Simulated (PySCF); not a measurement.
Gas-phase reaction: 3 SiHF + Si2H5 + 2 HF → 5 SiH2F

Computed with PySCF and rigid-rotor harmonic-oscillator thermochemistry at 1 bar. † marks an energy on the PBE0/def2-TZVP geometry and frequencies; other levels use their own. CCSD(T) freezes the core. 6-31G* has spherical d functions here. Open shells (unrestricted): Si2H5 (multiplicity 2), SiH2F (multiplicity 2); the rest are closed-shell singlets. B3LYP is the form with VWN-RPA correlation. SiHF, Si2H5, SiH2F: computed as isolated molecules; such fragments, hydroxides, amides, oligomers or adducts are transient or little studied in the gas. CCSD(T) isn't extrapolated to the basis-set limit; its ΔH°(298 K) is -98.8 kJ in def2-SVP and -120.8 kJ in def2-TZVPP. The harmonic model lacks anharmonicity and excited electronic states, which grow with temperature; levels with a mode under 35 cm⁻¹ are left out. Internal rotation in Si2H5 is treated as a harmonic vibration of one conformer, which makes the entropy rough.

ΔH° and ΔS° at 298 K: B3LYP/6-31G* -200 kJ, -108 J/K; CCSD(T)/def2-TZVPP† -121 kJ, -107 J/K; HF/def2-TZVP† -336 kJ, -107 J/K; M06-2X/def2-TZVP† -179 kJ, -107 J/K.

Question: With the heat capacities included, give log10 K (1 bar) at 500, 600, 1200, 1600, 1800 K from B3LYP/6-31G*, CCSD(T)/def2-TZVPP†, HF/def2-TZVP†, M06-2X/def2-TZVP†.

Answer: 
| T (K) | B3LYP/6-31G* | CCSD(T)/def2-TZVPP† | HF/def2-TZVP† | M06-2X/def2-TZVP† |
|---|---|---|---|---|
| 500 | 15.1 | 6.9 | 29.4 | 13.0 |
| 600 | 11.5 | 4.7 | 23.4 | 9.8 |
| 1200 | 2.6 | -0.8 | 8.6 | 1.8 |
| 1600 | 0.4 | -2.1 | 4.9 | -0.2 |
| 1800 | -0.3 | -2.5 | 3.7 | -0.8 |
